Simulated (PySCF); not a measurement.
Gas-phase reaction: 2 SiBr2 + 2 HF + Br2 = 2 SiHBr3 + 2 F

Method: PySCF energies plus ideal-gas RRHO corrections (1 bar). The comparison is the NASA 1993 polynomial table, which mixes measured and estimated data. † marks an energy on the PBE0/def2-TZVP geometry and frequencies; other levels use their own. MP2 and CCSD(T) freeze the core. Open shells (unrestricted): F (multiplicity 2, electronic degeneracy 6); the rest are closed-shell singlets. Spin-orbit splitting is ignored; it lowers the true energy and changes the entropy of F. Br: all electrons, no relativistic terms. MP2 isn't extrapolated to the basis-set limit; its ΔH°(298 K) is 98.2 kJ in def2-SVP and 141.7 kJ in def2-TZVPP. CCSD(T) isn't extrapolated to the basis-set limit; its ΔH°(298 K) is 102.5 kJ in def2-SVP and 133.8 kJ in def2-TZVPP. The harmonic model lacks anharmonicity and excited electronic states, which grow with temperature; levels with a mode under 35 cm⁻¹ are left out. Soft modes under 120 cm⁻¹ make the harmonic entropy rough for SiHBr3. The table's entry may be an old estimate for SiBr2, SiHBr3 (not checked at source).

ΔH° and ΔS° at 298 K: table 172 kJ, -190 J/K; CCSD(T)/def2-SVP† 103 kJ, -182 J/K; M06-2X/def2-TZVP† 154 kJ, -182 J/K; MP2/def2-TZVPP† 142 kJ, -182 J/K; PBE/def2-SVP 194 kJ, -181 J/K; PBE/def2-TZVP† 221 kJ, -182 J/K.

With the heat capacities included, give log10 K at 500, 600, 1200, 1400, 2500 K for each.


```json
[
 {"T (K)": "500", "table": "-27.8", "CCSD(T)/def2-SVP†": "-20.2", "M06-2X/def2-TZVP†": "-25.6", "MP2/def2-TZVPP†": "-24.3", "PBE/def2-SVP": "-29.7", "PBE/def2-TZVP†": "-32.6"},
 {"T (K)": "600", "table": "-24.7", "CCSD(T)/def2-SVP†": "-18.3", "M06-2X/def2-TZVP†": "-22.8", "MP2/def2-TZVPP†": "-21.7", "PBE/def2-SVP": "-26.3", "PBE/def2-TZVP†": "-28.7"},
 {"T (K)": "1200", "table": "-16.8", "CCSD(T)/def2-SVP†": "-13.4", "M06-2X/def2-TZVP†": "-15.7", "MP2/def2-TZVPP†": "-15.1", "PBE/def2-SVP": "-17.4", "PBE/def2-TZVP†": "-18.6"},
 {"T (K)": "1400", "table": "-15.6", "CCSD(T)/def2-SVP†": "-12.6", "M06-2X/def2-TZVP†": "-14.6", "MP2/def2-TZVPP†": "-14.1", "PBE/def2-SVP": "-16.0", "PBE/def2-TZVP†": "-17.1"},
 {"T (K)": "2500", "table": "-12.1", "CCSD(T)/def2-SVP†": "-10.3", "M06-2X/def2-TZVP†": "-11.3", "MP2/def2-TZVPP†": "-11.1", "PBE/def2-SVP": "-12.1", "PBE/def2-TZVP†": "-12.7"}
]
```
Ten kJ in ΔG° is worth 1.04 decades in K at 500 K and 0.21 at 2500 K. Holding ΔH° and ΔS° at their 298 K values would give -13.5 (table), -11.7 (CCSD(T)/def2-SVP†), -12.7 (M06-2X/def2-TZVP†) at 2500 K.
